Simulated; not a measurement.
Worked example: self-consistent single point of Ba (Im-3m, 1 atom in the cell) in the unnamed code.

Computed with PBE with spin-orbit coupling, PAW files (plane waves; the unnamed code).

```
CELL_PARAMETERS angstrom
     -2.53435     2.53435     2.53435
      2.53435    -2.53435     2.53435
      2.53435     2.53435    -2.53435
ATOMIC_POSITIONS crystal
  Ba 0.00000 0.00000 0.00000
```

Reference input (self-consistent single point, DFT, PBE, plane waves, PAW files): basis.ecutwfc = 30.9 Ry; kpoints.mp_grid.grid = 9 9 9; hamiltonian.xc = pbe; hamiltonian.pseudopotentials = {kind: paw} (an earlier, softer set of the program's PAW files); scf.occupations.method = fermi_dirac; scf.occupations.width = 0.0073 Ry. This run's input differs from it in these lines:

Input for the unnamed code:
```diff
@@ -13,3 +13,6 @@
   xc: pbe
-  pseudopotentials: { paw: { folder: ./paw }, kind: paw }
+  pseudopotentials: { paw: { folder: ./paw }, kind: paw_fr }
+magnetization:
+  noncollinear: true
+  spin_orbit: true
 scf:
```

Output, abridged:

```
SCF iter   1: F=—  HF=-5954.474902 eV  |F-HF|=—  |Δ(HF+E_count)|=         —  Δρ=4.85e-3  dr2=1.07e-2  dr2_m=0.00e0 (ungated)  ethr=3.10e-3  |M|=0.00e0 ∫|m|=0.00e0 μB  |m|>n=0.0e0 m-floor=0.0e0 τ_xc=0.0e0  β_m=0.30  ⟨swp⟩=7.6  Hψ=2050  notcnv=0
all-band conjugate gradients solve this SCF's bands
preconditioner: auto → Kerker (q_TF=auto, 1.997 Å⁻¹)
spin=Noncollinear: Kerker preconditioning applied to the charge; magnetization (m_x, m_y, m_z) channels mix plain (no charge-response kernel on spin).
   [... lines left out ...]
SCF iter   6: F=—  HF=-5954.481653 eV  |F-HF|=—  |Δ(HF+E_count)|=   6.77e-7  Δρ=1.06e-5  dr2=1.54e-7  dr2_m=0.00e0 (ungated)  ethr=2.50e-8  |M|=0.00e0 ∫|m|=0.00e0 μB  |m|>n=0.0e0 m-floor=0.0e0 τ_xc=0.0e0  β_m=0.95  ⟨swp⟩=2.7  Hψ=478  notcnv=0
SCF iter   7: F=-5954.481653 eV  HF=-5954.481653 eV  |F-HF|=2.81e-9  |Δ(HF+E_count)|=   2.03e-8  Δρ=1.95e-6  dr2=2.18e-9  dr2_m=0.00e0 (ungated)  ethr=1.00e-9  |M|=0.00e0 ∫|m|=0.00e0 μB  |m|>n=0.0e0 m-floor=0.0e0 τ_xc=0.0e0  ⟨swp⟩=6.2  Hψ=1461  notcnv=0
SCF 1 converged in 7 iterations: F = -5954.481653 eV  dr2 = 2.18e-9
Magnetization: |M| = 0.0000 μB,  M = (+0.0000, +0.0000, +0.0000) μB
Absolute magnetization: 0.0000 μB (∫|m|)
  site 0: m = (+0.0000, +0.0000, +0.0000) μB, |m| = 0.0000 μB  (R = 1.81 Å)
Free energy (F): -5954.481653 eV
Internal energy: -5954.436351 eV  (E = F + TS)
E sigma→0 (E₀):  -5954.459002 eV
Entropy (-TS):   -0.045301 eV (-45.301 meV/atom)
Fermi energy:    5.614602 eV
--- Forces (eV/Å), atoms counted from 1 ---
  atom   1  Ba     0.00000000    -0.00000000    -0.00000000
--- Stress (GPa, compression-positive) ---
       -0.218114       0.000000      -0.000000
       -0.000000      -0.218114      -0.000000
        0.000000      -0.000000      -0.218114
  P = ⅓ Tr σ = -0.2181 GPa (-2.181 kbar)
  The stress holds the Pulay correction. Without it, at fixed plane waves, as pw.x and ABINIT print it: P = -0.2227 GPa
```

The run converged in 7 iterations. Against the reference run the pressure hardly changes (-0.21 to -0.22 GPa).

The starting cell has typed, rounded lattice constants, without a prior relaxation at this level. Its lattice was rescaled by a random factor within 2.5 % of one. The unnamed code's pressure includes its estimate of the finite-basis (Pulay) stress.
